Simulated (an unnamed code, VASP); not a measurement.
# Cross-check of TiZnSn (TiZnSn in the AlB2 type) between VASP and the unnamed code

Wanted: the spread between two codes on one cell, functional and k mesh. The cell is generated by rule, not measured, and may not be a known phase. The cell is taken from a series of runs on this material, whose earlier steps may have relaxed, scaled, displaced or heated it; both programs get it as it stands.

Program: the unnamed code. Level of theory: plane waves, with VASP 6.6.1 beside it; LDA. Results are calculated unless marked as measured.

The structure was built from a prototype and need not be the compound's stable phase.

**1. The starting structure**

Symmetry: P-6m2, No. 187, hexagonal system. Conventional cell: a = 4.452 Å, b = 4.452 Å, c = 2.960 Å, α = 90.00°, β = 90.00°, γ = 120.00°. Nearest to Ti lie 2 Ti at 2.96 Å and 6 Sn at 2.97 Å and 6 Zn at 2.97 Å. Sn has 3 Zn at 2.57 Å and 2 Sn at 2.96 Å and 6 Ti at 2.97 Å nearest. Nearest to Zn lie 3 Sn at 2.57 Å and 2 Zn at 2.96 Å and 6 Ti at 2.97 Å. Farther neighbours are not listed.

As a file:

```xyz
3
Lattice="4.4517 0.0000 0.0000 -2.2259 3.8553 0.0000 0.0000 0.0000 2.9598" Properties=species:S:1:pos:R:3 pbc="T T T"
Ti    0.0000    0.0000    0.0000
Sn    0.0000    2.5702    1.4799
Zn    2.2259    1.2851    1.4799
```

**2. VASP: relaxation of cell and atoms, LDA, pair 1**

The relaxed volume is the usual yardstick between codes: in a stiff, nearly cubic crystal its relative difference is about their pressure difference at one cell divided by the bulk modulus.

Lines of VASP's logs that name or quote its potential files are left out.

Input file INCAR:

```
SYSTEM = TiZnSn
PREC = Accurate
ENCUT = 500
EDIFF = 1E-07
NELM = 120
ISMEAR = 0
SIGMA = 0.1
LREAL = .FALSE.
ALGO = Normal
GGA = CA
NBANDS = 25
LASPH = .TRUE.
LORBIT = 11
LWAVE = .FALSE.
LCHARG = .FALSE.
ISIF = 3
IBRION = 2
NSW = 80
EDIFFG = -0.005
GGA_COMPAT = .FALSE.
NELMIN = 4
KPAR = 2
```

Input file POSCAR:

```
TiZnSn
1.0
    4.4517260000      0.0000000000      0.0000000000
   -2.2258630000      3.8553080000      0.0000000000
    0.0000000000      0.0000000000      2.9598210000
Ti Sn Zn
1 1 1
Direct
    0.0000000000      0.0000000000      0.0000000000
    0.3333332901      0.6666665802      0.4999998311
    0.6666667099      0.3333334198      0.4999998311
```

Input file KPOINTS:

```
Automatic mesh
0
Gamma
9 9 10
0 0 0
```

The projector-augmented-wave data sets are Ti_sv, Sn_d and Zn (LDA family, release 64).

Started as:

```console
> mpirun -np 2 vasp_std
```

Numbers of over 12 decimals in the logs are rounded to 6 here.

What it wrote:

```text
[banner, memory and clock lines left out]
running    2 mpi-ranks, on    1 nodes
 distrk:  each k-point on    1 cores,    2 groups
 distr:  one band on    1 cores,    1 groups

 POSCAR found type information on POSCAR TiSnZn
 POSCAR found :  3 types and       3 ions
 LDA part: xc-table for (Slater(with rela. corr.)+CA(PZ))
 , standard interpolation
 POSCAR, INCAR and KPOINTS ok, starting setup
 FFT: planning ... GRIDC
 FFT: planning ... GRID_SOFT
 FFT: planning ... GRID
 WAVECAR not read
 entering main loop
       N       E                     dE             d eps       ncg     rms          rms(c)
DAV:   1     0.313308733455E+03    0.31331E+03   -0.19035E+04  3624   0.235E+03
DAV:   2     0.137776441621E+02   -0.29953E+03   -0.29548E+03  3624   0.493E+02
DAV:   3    -0.156321131860E+02   -0.29410E+02   -0.29078E+02  4524   0.154E+02
DAV:   4    -0.168654724628E+02   -0.12334E+01   -0.12284E+01  5218   0.281E+01
DAV:   5    -0.168908526833E+02   -0.25380E-01   -0.25372E-01  4703   0.349E+00    0.101E+01
DAV:   6    -0.157740406420E+02    0.11168E+01   -0.17111E+01  4357   0.304E+01    0.499E+00
DAV:   7    -0.153170220525E+02    0.45702E+00   -0.49036E+00  4344   0.137E+01    0.336E+00
DAV:   8    -0.152499992868E+02    0.67023E-01   -0.39151E-01  4144   0.649E+00    0.983E-01
DAV:   9    -0.152409526574E+02    0.90466E-02   -0.38916E-02  4907   0.207E+00    0.311E-01
DAV:  10    -0.152401393259E+02    0.81333E-03   -0.10804E-02  4699   0.991E-01    0.874E-02
DAV:  11    -0.152400747626E+02    0.64563E-04   -0.89673E-04  4342   0.281E-01    0.362E-02
DAV:  12    -0.152400705145E+02    0.42481E-05   -0.76202E-05  5197   0.770E-02    0.952E-03
DAV:  13    -0.152400708051E+02   -0.29064E-06   -0.84209E-06  5375   0.284E-02    0.433E-03
DAV:  14    -0.152400706981E+02    0.10703E-06   -0.10092E-06  4200   0.679E-03    0.757E-04
DAV:  15    -0.152400706864E+02    0.11714E-07   -0.44412E-08  2183   0.183E-03
   1 F= -.15240071E+02 E0= -.15232601E+02  d E =-.152401E+02
[...]
2 F= -.15240185E+02 E0= -.15232686E+02  d E =-.114064E-03
[...]
3 F= -.15240267E+02 E0= -.15232780E+02  d E =-.196750E-03
[...]
4 F= -.15240267E+02 E0= -.15232780E+02  d E =-.196713E-03
[...]
5 F= -.15240291E+02 E0= -.15232779E+02  d E =-.232793E-04
 trial-energy change:   -0.000023  1 .order   -0.000023   -0.000029   -0.000017
 step:   2.2016(harm=  2.2016)  dis= 0.00000  next Energy=   -15.240302 (dE=-0.346E-04)
 bond charge predicted
       N       E                     dE             d eps       ncg     rms          rms(c)
DAV:   1    -0.152406046754E+02   -0.31397E-03   -0.84327E-03  3994   0.927E-01    0.109E-01
DAV:   2    -0.152403918605E+02    0.21281E-03   -0.45748E-04  3764   0.198E-01    0.563E-02
DAV:   3    -0.152403128174E+02    0.79043E-04   -0.19237E-04  4552   0.103E-01    0.201E-02
DAV:   4    -0.152403064232E+02    0.63941E-05   -0.53607E-05  4320   0.520E-02    0.815E-03
DAV:   5    -0.152403052758E+02    0.11474E-05   -0.42068E-06  3951   0.163E-02    0.285E-03
DAV:   6    -0.152403052168E+02    0.59026E-07   -0.33954E-07  3374   0.534E-03
   6 F= -.15240305E+02 E0= -.15232760E+02  d E =-.378175E-04
 curvature:  -1.18 expect dE=-0.213E-05 dE for cont linesearch -0.955E-07
 trial: gam=-0.06372 g(F)=  0.103E-40 g(S)=  0.180E-05 ort = 0.165E-05 (trialstep = 0.118E+01)
 search vector abs. value=  0.173E-05
 reached required accuracy - stopping structural energy minimisation
```

OUTCAR, selected parts (step 2):

```text
ion  position               nearest neighbor table
   1  0.000  0.000  0.000-   2 2.97   3 2.97   2 2.97   3 2.97   3 2.97   2 2.97   3 2.97   2 2.97
                             3 2.97   2 2.97   3 2.97   2 2.97
   2  0.333  0.667  0.500-   3 2.57   3 2.57   3 2.57   1 2.97   1 2.97   1 2.97   1 2.97   1 2.97
                             1 2.97
   3  0.667  0.333  0.500-   2 2.57   2 2.57   2 2.57   1 2.97   1 2.97   1 2.97   1 2.97   1 2.97
                             1 2.97

  LATTYP: Found a hexagonal cell.
 ALAT       =     4.4517260000
 C/A-ratio  =     0.6648704345

 Subroutine GETGRP returns: Found 12 space group operations
 (whereof 12 operations were pure point group operations)

The static configuration has the point symmetry D_3h.

 Found     72 irreducible k-points:

   k-points           NKPTS =     72   k-points in BZ     NKDIM =     72   number of bands    NBANDS=     25

   dimension x,y,z NGX =    32 NGY =   32 NGZ =   24
   dimension x,y,z NGXF=    64 NGYF=   64 NGZF=   48

   ENCUT  =  500.0 eV  36.75 Ry    6.06 a.u.   8.12  8.12  5.40*2*pi/ulx,y,z

   NELECT =      38.0000    total number of electrons

 k-points in reciprocal lattice and weights: Automatic mesh
   0.00000000  0.00000000  0.00000000       0.001
   0.11111111  0.00000000  0.00000000       0.007
   0.22222222 -0.00000000  0.00000000       0.007
   0.33333333  0.00000000  0.00000000       0.007
   0.44444444 -0.00000000  0.00000000       0.007
   0.11111111  0.11111111  0.00000000       0.007
   0.22222222  0.11111111  0.00000000       0.015
   0.33333333  0.11111111  0.00000000       0.015
   0.44444444  0.11111111  0.00000000       0.007
[...]
0.33333333  0.22222222  0.50000000       0.015
   0.33333333  0.33333333  0.50000000       0.002

 average (electrostatic) potential at core
       1 -72.3622       2 -98.2160       3 -32.5475

 E-fermi :   8.7194

 k-point     1 :       0.0000    0.0000    0.0000
  band No.  band energies     occupation
    ...
     15       0.9276      2.00000
     16       5.6262      2.00000
     17       5.6262      2.00000
     18       7.3446      2.00000
     19       7.9295      2.00000
     20      10.1949      0.00000
     21      10.1950      0.00000
     22      10.2744      0.00000
     23      10.2744      0.00000
     24      12.3261      0.00000
    ...

 k-point     2 :       0.1111    0.0000    0.0000
  band No.  band energies     occupation
    ...
     15       0.9274      2.00000
     16       4.8421      2.00000
     17       5.5938      2.00000
     18       7.4648      2.00000
     19       8.5561      1.97902
     20       9.6854      0.00000
     21       9.8854      0.00000
     22      10.2051      0.00000
     23      10.2742      0.00000
     24      12.7942      0.00000
    ...

 k-point     3 :       0.2222   -0.0000    0.0000
  band No.  band energies     occupation
    ...
     14       0.9230      2.00000
     15       0.9268      2.00000
     16       3.5879      2.00000
     17       5.5083      2.00000
     18       7.2156      2.00000
     19       8.9341      0.00240
     20       9.3896      0.00000
     21      10.0056      0.00000
     22      10.0593      0.00000
     23      10.2737      0.00000
    ...

  Total       -0.0067418     -0.0067418     -0.0045912      0.0000000      0.0000000      0.0000000
  in kB       -0.2119578     -0.2119578     -0.1443422      0.0000000      0.0000000      0.0000000
  external PRESSURE =      -0.1894193 kB  Pullay stress =       0.0000000 kB

  energy-cutoff  :      500.00
  volume of cell :       50.96
      direct lattice vectors                 reciprocal lattice vectors
     4.452566862 -0.000000000  0.000000000     0.224589553  0.129666832  0.000000000
    -2.226283431  3.856036208  0.000000000     0.000000000  0.259333664  0.000000000
     0.000000000  0.000000000  2.968164848    -0.000000000 -0.000000000  0.336908511

 POSITION                                       TOTAL-FORCE (eV/Angst)
 -----------------------------------------------------------------------------------
      0.00000      0.00000      0.00000        -0.000000     -0.000000      0.000000
      0.00000      2.57069      1.48408         0.000000     -0.000000      0.000000
      2.22628      1.28535      1.48408        -0.000000      0.000000      0.000000
 -----------------------------------------------------------------------------------
    total drift:                                0.000003      0.000074      0.000332

  FREE ENERGIE OF THE ION-ELECTRON SYSTEM (eV)
  ---------------------------------------------------
  free  energy   TOTEN  =       -15.2403052168 eV

  energy  without entropy=      -15.2252145973  energy(sigma->0) =      -15.23275991

 reached required accuracy - stopping structural energy minimisation

 total charge
# of ion       s       p       d       tot
------------------------------------------
    1        2.158   6.076   2.011  10.245
    2        1.127   1.420  10.052  12.599
    3        0.623   0.567   9.726  10.916
--------------------------------------------------
tot          3.908   8.063  21.789  33.760

[... 3 further parts left out ...]
```

The run keeps the 12 symmetry operations of its start, so it cannot find a distortion of lower symmetry.

**3. The unnamed code: relaxation of cell and atoms, LDA, pair 1**

The unnamed code runs on its default PAW (the set named soft_2) files.

The same cell, functional (in two slightly different forms), mesh and smearing now go to the unnamed code, which takes its cutoff from its data sets.

Input file input.yaml:

```yaml
crystal:
  lattice:
    - [4.4517257549, 0.0, 0.0]
    - [-2.2258628775, 3.8553075945, 0.0]
    - [0.0, 0.0, 2.9598205026]
  atoms:
    - { symbol: Ti, position: [0.0, 0.0, 0.0] }
    - { symbol: Sn, position: [0.3333333333, 0.6666666667, 0.5] }
    - { symbol: Zn, position: [0.6666666667, 0.3333333333, 0.5] }
kpoints:
  mp_grid: { grid: [9, 9, 10] }
hamiltonian:
  xc: lda
scf:
  occupations: { method: gaussian, width: 0.1 }
output:
  forces: true
  stress: true
  eigenvalues: true
relax:
  adjacent_minimum: "off"
  f_tol: 0.005
  max_steps: 80
  cell: { stress_tol: 0.05 }
```

Started as:

```console
> dft run input.yaml --threads 4 --pin off --max-ram 10240MiB --backend cpu --events-out ev --progress --plain --runs-dir out
```

What it wrote:

```text
Engine: dft, aarch64-unknown-linux-gnu
Pseudopotentials: kind: paw
Pseudopotential: Ti, paw, valence charge 12, recommended cutoff 420 eV (normal), Ti.paw
Pseudopotential: Sn, paw, valence charge 14, recommended cutoff 420 eV (normal), Sn.paw
Pseudopotential: Zn, paw, valence charge 12, recommended cutoff 420 eV (normal), Zn.paw
Functional definition: SPW92
  exchange = slater_x
  correlation = pw_c
Crystal: 3 atoms, lattice volume = 50.799 Å³
Basis set: ecut = 420 eV, 987 PW (Γ)
Bands: 23, of which v1, the nominal top of the filled ones, is band 19 counted from 1 (18 counted from 0)
Symmetry: 12 space group operations
Space group: P-6m2 (ITA 187), of the structure as read, at distance tolerance 3.7e-5 Å
k-points: 72 of 810 (time reversal used)
Non-local potential: Ti, projectors of the file, l = 0: 3, l = 1: 2, l = 2: 3, l = 3: 1
Non-local potential: Sn, projectors of the file, l = 0: 2, l = 1: 2, l = 2: 2, l = 3: 2
Non-local potential: Zn, projectors of the file, l = 0: 2, l = 1: 2, l = 2: 3, l = 3: 1
PAW form: soft (Blöchl's): semilocal exchange-correlation on the pseudo side does not see the compensation charge
PAW frozen core: Ti, regenerated for the run's functional, and the local potential with it (the file was generated under x = pbe(κ = 0.804, μ = 0.219515), c = pbe(β = 0.066725))
PAW frozen core: Sn, regenerated for the run's functional, and the local potential with it (the file was generated under x = pbe(κ = 0.804, μ = 0.219515), c = pbe(β = 0.066725))
PAW frozen core: Zn, regenerated for the run's functional, and the local potential with it (the file was generated under x = pbe(κ = 0.804, μ = 0.219515), c = pbe(β = 0.066725))
PAW one-centre angular grid: Ti, 590 points (default); XC on 64 Gauss nodes
PAW one-centre angular grid: Sn, 590 points (default); XC on 64 Gauss nodes
PAW one-centre angular grid: Zn, 590 points (default); XC on 64 Gauss nodes
Initial density: superposition of atomic densities (neutral atoms: chi_scale 0, normalization atom), corrected by the library's trained network
Initial wavefunctions: pseudopotential atomic-orbital guess
Functional: x = slater, c = lda
SCF iter   1: F=—  HF=-11576.423054 eV  |F-HF|=—  |Δ(HF+E_count)|=         —  Δρ=9.28e-3  dr2=2.59e-2  ethr=1.77e-3  ⟨swp⟩=5.9  Hψ=7922  notcnv=0
preconditioner: auto → none  [metal: Δε(μ)=0.010 eV  Ē_g=12.650 eV  σ=0.100 eV  W_gap=0.05  n_scr=8 (ndim 8)  ℏωp=28.5 eV  f_vac=0.000  D(μ)=3.00/eV (n_scr^D=32)  sad-step TF]
SCF iter   2: F=—  HF=-11576.417503 eV  |F-HF|=—  |Δ(HF+E_count)|=   5.55e-3  Δρ=4.83e-3  dr2=1.10e-2  ethr=6.83e-5  ⟨swp⟩=2.0  Hψ=3026  notcnv=0
SCF iter   3: F=—  HF=-11576.416191 eV  |F-HF|=—  |Δ(HF+E_count)|=   1.31e-3  Δρ=2.84e-3  dr2=3.58e-3  ethr=2.89e-5  ⟨swp⟩=2.0  Hψ=2368  notcnv=0
SCF iter   4: F=—  HF=-11576.415052 eV  |F-HF|=—  |Δ(HF+E_count)|=   1.14e-3  Δρ=3.62e-4  dr2=5.09e-5  ethr=9.42e-6  ⟨swp⟩=2.0  Hψ=2366  notcnv=0
SCF iter   5: F=—  HF=-11576.415038 eV  |F-HF|=—  |Δ(HF+E_count)|=   1.42e-5  Δρ=1.32e-4  dr2=5.36e-6  ethr=1.34e-7  ⟨swp⟩=2.1  Hψ=2833  notcnv=0
SCF iter   6: F=—  HF=-11576.415038 eV  |F-HF|=—  |Δ(HF+E_count)|=   5.28e-7  Δρ=2.38e-5  dr2=1.81e-7  ethr=1.41e-8  ⟨swp⟩=2.0  Hψ=2358  notcnv=0
SCF iter   7: F=-11576.415038 eV  HF=-11576.415038 eV  |F-HF|=2.09e-9  |Δ(HF+E_count)|=   6.19e-8  Δρ=5.89e-6  dr2=8.65e-9  ethr=2.63e-10  ⟨swp⟩=5.2  Hψ=6423  notcnv=0
SCF 1 converged in 7 iterations: F = -11576.415038 eV  dr2 = 8.65e-9
  greatest PAW one-centre occupation: 0.999 electrons in one spin orbital (limit 2), on the Ti atom at site 0 (counted from 0), in its partial waves of l = 0
relax step   1: F+E_penalty+E_count = -11576.41503776 eV  Δ(F+E_penalty+E_count) = +0.000e0 eV  max|allowed force component| = 2.467e-17 eV/Å  Δτ_max = 0.0000 Å  P = +0.001 GPa  Ω = 50.799 Å³  (7 SCF iters, dr2 threshold 1.00e-7 eV, accepted)
[...]
relax step   3: F+E_penalty+E_count = -11576.41509768 eV  Δ(F+E_penalty+E_count) = -2.932e-5 eV  max|allowed force component| = 2.776e-17 eV/Å  Δτ_max = 0.0000 Å  P = +0.078 GPa  Ω = 50.765 Å³  energy of the carried Pulay correction = +1.397e-5 eV  (6 SCF iters, dr2 threshold 2.33e-8 eV, accepted)
[...]
relax step   4: F+E_penalty+E_count = -11576.41509498 eV  Δ(F+E_penalty+E_count) = +2.696e-6 eV  max|allowed force component| = 4.549e-17 eV/Å  Δτ_max = 0.0000 Å  P = +0.000 GPa  Ω = 50.800 Å³  energy of the carried Pulay correction = +2.922e-7 eV  (6 SCF iters, dr2 threshold 2.13e-8 eV, accepted)
[...]
relax step   5: F+E_penalty+E_count = -11576.41509335 eV  Δ(F+E_penalty+E_count) = +1.628e-6 eV  max|allowed force component| = 7.170e-17 eV/Å  Δτ_max = 0.0000 Å  P = +0.000 GPa  Ω = 50.800 Å³  stress off target by 1.15e-3 GPa  SCF on the basis re-selected at this cell (its energy is not comparable with the rows above)  (8 SCF iters)
basis re-selected at this cell: Δ(F+E_penalty+E_count) = +1.628e-6 eV, ΔP = +0.000 GPa vs the last step (what re-selecting the basis moved, of the pressure what is left beyond the Pulay correction that the steps carried, after the strain that the cell walked since its last selection, with what the two solves' SCF thresholds leave and, on support functions, any second-order correction that the steps lacked; it is no m [...]
SCF converged after 8 iterations
Free energy (F): -11576.415093 eV
Harris-Foulkes:  -11576.415093 eV  (|F-HF|=3.64e-12)
Internal energy: -11576.400333 eV  (E = F + TS)
E sigma→0 (E₀):  -11576.407713 eV
Entropy (-TS):   -0.014760 eV (-4.920 meV/atom)
Fermi energy:    14.183200 eV
--- Per-component energies (eV) ---
  E_band       = -110.295432
  E_kinetic    = 597.543013
  E_local      = -2933.044745  (includes V_loc(G=0)·N_el)
  E_nonlocal   = 598.852439
  E_hartree    = 1413.700932
  E_xc         = -613.881353
  E_vxc        = -277.390759  (∫ρ·V_xc dr)
  E_paw        = -6749.665151  (= ΣΔE_a)
  E_vpaw       = -923.656976  (= ΣTr[D̂ρ^β])
  E_aug_tail   = -0.000269  (compensation charges beyond the density's cutoff)
  E_ewald      = -3892.213189
  E_core_change = 2.307990  (= ΣΔE_core)
  E_smearing   = -0.014760  (= −TS)
  E_closure    = -0.000000  (closes the sum)
  Σ components = -11576.415093   (vs F -11576.415093, Δ=0.00e0)
--- Forces (eV/Å), atoms counted from 1 ---
  atom   1  Ti    -0.00000000     0.00000000     0.00000000
  atom   2  Sn    -0.00000000    -0.00000000     0.00000000
  atom   3  Zn     0.00000000     0.00000000     0.00000000
  max |Σ_I F_I| component: 6.94e-18 eV/Å
--- Stress (GPa, compression-positive) ---
       -0.000200       0.000000       0.000000
        0.000000      -0.000200       0.000000
        0.000000       0.000000       0.001150
  P = ⅓ Tr σ = 0.0003 GPa (0.003 kbar)
--- Band table (eV; the first three rows and the last of 72) ---
  k-point 0: bands = [... 15 lower, 11.0846, 11.0846, 12.7925, 13.3825, 15.6655, 15.6655, 15.7448, 15.7448]
  k-point 1: bands = [... 15 lower, 11.2637, 11.2637, 12.9358, 13.4948, 14.8692, 14.8692, 16.6438, 16.6438]
  k-point 2: bands = [... 15 lower, 11.7783, 11.7783, 13.0081, 13.7603, 14.1649, 14.1649, 16.1192, 17.3548]
  k-point 71: bands = [... 15 lower, 9.5250, 10.1615, 11.6048, 12.2473, 14.7777, 15.4875, 15.5724, 15.6559]
--- Relaxed structure (4 steps of the walk, 4 accepted, 1 SCFs on fresh bases) ---
  F+E_penalty+E_count = -11576.41509335 eV   max|allowed force component| = 7.170e-17 eV/Å   (the final SCF, on the basis selected at the relaxed cell)
  cell:  # Å, volume = 50.8003 Å³
    - [4.447808, 2.8842121352162614e-11, 0.0]
    - [-2.223904, 3.851915, 0.0]
    - [0.0, 0.0, 2.965129]
  atoms:
    - { symbol: Ti, position: [0, 0, 0.0] }
    - { symbol: Sn, position: [0.333333, 0.666667, 0.500000] }
    - { symbol: Zn, position: [0.666667, 0.333333, 0.500000] }
```

Wall time 14 s (4 threads of Arm Neoverse V1, shared host); peak memory 0.47 GiB.

**4. Comparison**

Known differences besides the potentials themselves: the two LDA forms differ slightly; the cutoff is 420 eV in the unnamed code and 500 eV in VASP; VASP's log shows a relativistic correction to its local exchange, the unnamed code's none; the unnamed code adds a Pulay correction to the stress that steers its cell, VASP none. Total energies have different zeros and are not compared.

Compared:

| quantity | unnamed code | VASP | difference |
| --- | --- | --- | --- |
| volume (Å³) | 50.80 | 50.96 | -0.32 % |
| edge a after relaxation, in the typed setting (Å) | 4.448 | 4.453 | -0.11 % |
| edge c after relaxation, in the typed setting (Å) | 2.965 | 2.968 | -0.10 % |

[end of part 1 of 2]

[Lines on the potential files, build, host, timing and source positions are cut from VASP's logs without a mark.]

[Logs are printed without paths, hosts, clocks, repeated set-up lines and the standing remarks that a program may print on its own settings, such as how far it seeks lower states.]

[Hosts, paths, dates, database ids (printed as entryN), source tags and the programs' standing remarks are cut or masked in the printed files.]

[VASP runs that did not converge can be left out without a line of their own.]
